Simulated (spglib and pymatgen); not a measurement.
Space group Cmcm (No. 63); a = 4.5931 Å, b = 10.7814 Å, c = 25.6124 Å, α = 90.00°, β = 90.00°, γ = 90.00°

```json
[
 {"atom": "Eu", "site": "8f", "symmetry": "m..", "x": "0.0000", "y": "0.3494", "z": "0.0414"},
 {"atom": "Eu", "site": "8f", "symmetry": "m..", "x": "0.0000", "y": "0.1564", "z": "0.1672"},
 {"atom": "Eu", "site": "4c", "symmetry": "m2m", "x": "0.0000", "y": "0.1282", "z": "0.7500"},
 {"atom": "Ga", "site": "8f", "symmetry": "m..", "x": "0.0000", "y": "0.4555", "z": "0.1608"},
 {"atom": "Ga", "site": "8f", "symmetry": "m..", "x": "0.0000", "y": "0.0475", "z": "0.0471"},
 {"atom": "Ga", "site": "8f", "symmetry": "m..", "x": "0.0000", "y": "0.1342", "z": "0.6231"},
 {"atom": "Ga", "site": "8f", "symmetry": "m..", "x": "0.0000", "y": "0.6370", "z": "0.0841"},
 {"atom": "Ga", "site": "4c", "symmetry": "m2m", "x": "0.0000", "y": "0.5774", "z": "0.2500"}
]
```

Decompose the zone-centre vibrations into irreducible representations and say which are IR or Raman active.

Point group mmm, 28 atoms in the primitive cell, 84 modes. Γ = 14Ag + 8B1g + 6B2g + 14B3g + 6Au + 14B1u + 14B2u + 8B3u. Acoustic: B1u + B2u + B3u. IR active: 13B1u + 13B2u + 7B3u. Raman active: 14Ag + 8B1g + 6B2g + 14B3g. Silent: 6Au. (Labels as in phonopy's character tables, standard setting.)

The structure is the DFT-relaxed one (GGA, GGA+U or r2SCAN) of Materials Project entry mp-1193741. Analysis: spglib and pymatgen, 0.01 Å.
